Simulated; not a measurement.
CH4Ge, SMILES `[CH3][GeH]` (lower singlet) (charge 0, multiplicity 1). This singlet lies 1.08 eV below the relaxed triplet at the level frozen-core CCSD(T)/cc-pVTZ // B3LYP-D3(BJ)/def2-TZVP.

Calculation: PBE0/cc-pVTZ // B3LYP-D3(BJ)/def2-TZVP.

Input for the program:
```yaml
crystal:
  periodic: [false, false, false]
  atoms:
    - { symbol: C, position_ang: [-0.566196, -0.016299, -0.022476] }
    - { symbol: Ge, position_ang: [1.215227, -0.896999, -0.304667] }
    - { symbol: H, position_ang: [-0.662469, 0.283031, 1.025976] }
    - { symbol: H, position_ang: [-1.399608, -0.663443, -0.291573] }
    - { symbol: H, position_ang: [-0.615266, 0.903881, -0.613214] }
    - { symbol: H, position_ang: [2.028313, 0.38983, 0.205956] }
basis:
  gaussian: { orbitals: cc-pVTZ }
hamiltonian:
  xc: pbe0
```

Output:

```
Functional definition: PBE0
827 factors; their error is unknown
mean field evaluation 1: about -57605.9490 eV, gradient 5.1e1 eV
mean field evaluation 2: about -57600.5265 eV, gradient 6.3e1 eV
mean field evaluation 4: about -57611.8837 eV, gradient 1.2e0 eV
mean field evaluation 8: about -57612.0932 eV, gradient 5.9e-2 eV
mean field -57612.09317692 eV, -2117.2053733725 hartree, gradient 4.8e-5 eV, S^2 0.000000; 0 other end points of the search recorded, 0 dependent functions left out
reference -57612.09320130 eV, -2117.2053742683 hartree; 21, 21 occupied and 108, 108 virtual orbitals, 827 factors
Total energy: -57612.09320130 eV, -2117.2053742683 hartree
```
